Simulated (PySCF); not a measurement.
ethyl acetate (C4H8O2), singlet, at a GFN2-xTB geometry; CCSD(T)/STO-3G run with PySCF.

The PySCF input:
```python
from pyscf import gto, scf, cc

mol = gto.M(
    atom='''
C     2.151417   -0.655067   -0.064808
C     1.356851    0.627160   -0.266581
O     0.028895    0.354219   -0.717358
C    -0.882263    0.045458    0.212175
C    -2.213346   -0.258764   -0.424397
O    -0.656870    0.015127    1.392600
H     1.699878   -1.250119    0.725208
H     2.166324   -1.237482   -0.982999
H     3.171239   -0.410888    0.218209
H     1.302802    1.189785    0.671261
H     1.799993    1.246912   -1.048785
H    -3.014507    0.029077    0.249836
H    -2.275982   -1.331643   -0.597662
H    -2.301905    0.256870   -1.375344
''',
    basis='sto-3g',
    charge=0,
    spin=0,
    verbose=4,
)

mf = scf.RHF(mol)
mf.kernel()

mycc = cc.CCSD(mf)
mycc.kernel()
et = mycc.ccsd_t()
print('E(CCSD(T)) = %.10f' % (mycc.e_tot + et))
```

What the program printed (banner, timings and long lists left out):

```
PySCF version 2.14.0

[INPUT] verbose = 4
[INPUT] num. atoms = 14
[INPUT] num. electrons = 48
[INPUT] charge = 0
[INPUT] spin (= nelec alpha-beta = 2S) = 0
[INPUT] symmetry False subgroup None
[INPUT] Mole.unit = angstrom
[INPUT] Symbol           X                Y                Z      unit          X                Y                Z       unit  Magmom
[...]
nuclear repulsion = 248.00444036443
number of shells = 26
number of NR pGTOs = 114
number of NR cGTOs = 38
basis = sto-3g
ecp = {}

******** <class 'pyscf.scf.hf.RHF'> ********
method = RHF
initial guess = minao
damping factor = 0
level_shift factor = 0
DIIS = <class 'pyscf.scf.diis.CDIIS'>
diis_start_cycle = 1
diis_space = 8
diis_damp = 0
SCF conv_tol = 1e-09
SCF conv_tol_grad = None
SCF max_cycles = 50
direct_scf = True
direct_scf_tol = 1e-13
Set gradient conv threshold to 3.16228e-05
Initial guess from minao.
init E= -303.199239952068
[...]
cycle= 1 E= -301.782885346915  delta_E= 1.42  |g|= 0.714  |ddm|= 4.54
[...]
cycle= 2 E= -301.920328064223  delta_E= -0.137  |g|= 0.427  |ddm|= 1.33
[...]
cycle= 3 E= -301.965316335951  delta_E= -0.045  |g|= 0.062  |ddm|= 0.503
[...]
cycle= 4 E= -301.967423819068  delta_E= -0.00211  |g|= 0.0308  |ddm|= 0.123
[...]
cycle= 5 E= -301.967931609607  delta_E= -0.000508  |g|= 0.0101  |ddm|= 0.0635
[...]
cycle= 6 E= -301.968021108407  delta_E= -8.95e-05  |g|= 0.00225  |ddm|= 0.0354
[...]
cycle= 7 E= -301.968024583674  delta_E= -3.48e-06  |g|= 0.000445  |ddm|= 0.0074
[...]
cycle= 8 E= -301.968024696492  delta_E= -1.13e-07  |g|= 7.47e-05  |ddm|= 0.00134
[...]
cycle= 9 E= -301.968024700307  delta_E= -3.81e-09  |g|= 1.69e-05  |ddm|= 0.000213
[...]
cycle= 10 E= -301.968024700597  delta_E= -2.9e-10  |g|= 7.27e-06  |ddm|= 5.04e-05
[...]
Extra cycle  E= -301.968024700658  delta_E= -6.03e-11  |g|= 4.78e-06  |ddm|= 1.76e-05
converged SCF energy = -301.968024700658

******** <class 'pyscf.cc.ccsd.CCSD'> ********
CC2 = 0
CCSD nocc = 24, nmo = 38
max_cycle = 50
direct = 0
conv_tol = 1e-07
conv_tol_normt = 1e-05
diis_space = 6
diis_start_cycle = 0
diis_start_energy_diff = 1e+09
Init t2, MP2 energy = -302.273346578595  E_corr(MP2) -0.305321877936965
Init E_corr(CCSD) = -0.305321877953075
cycle = 1  E_corr(CCSD) = -0.347795220636317  dE = -0.0424733427  norm(t1,t2) = 0.0771123
cycle = 2  E_corr(CCSD) = -0.367170452041951  dE = -0.0193752314  norm(t1,t2) = 0.0261609
cycle = 3  E_corr(CCSD) = -0.373075813121935  dE = -0.00590536108  norm(t1,t2) = 0.0114905
cycle = 4  E_corr(CCSD) = -0.376372525867938  dE = -0.00329671275  norm(t1,t2) = 0.00431226
cycle = 5  E_corr(CCSD) = -0.376297436194599  dE = 7.50896733e-05  norm(t1,t2) = 0.000905831
cycle = 6  E_corr(CCSD) = -0.376264984114277  dE = 3.24520803e-05  norm(t1,t2) = 0.000200907
cycle = 7  E_corr(CCSD) = -0.376258169413096  dE = 6.81470118e-06  norm(t1,t2) = 7.55561e-05
cycle = 8  E_corr(CCSD) = -0.376256828929772  dE = 1.34048332e-06  norm(t1,t2) = 2.44768e-05
cycle = 9  E_corr(CCSD) = -0.376256029956753  dE = 7.98973019e-07  norm(t1,t2) = 9.47695e-06
cycle = 10  E_corr(CCSD) = -0.376256446987276  dE = -4.17030523e-07  norm(t1,t2) = 4.60085e-06
cycle = 11  E_corr(CCSD) = -0.376256567916574  dE = -1.20929298e-07  norm(t1,t2) = 2.09537e-06
cycle = 12  E_corr(CCSD) = -0.376256515576788  dE = 5.23397852e-08  norm(t1,t2) = 1.02102e-06
CCSD converged
E(CCSD) = -302.3442812162345  E_corr = -0.3762565155767884
CCSD(T) correction = -0.00844631413766138
E(CCSD(T)) = -302.3527275304
```
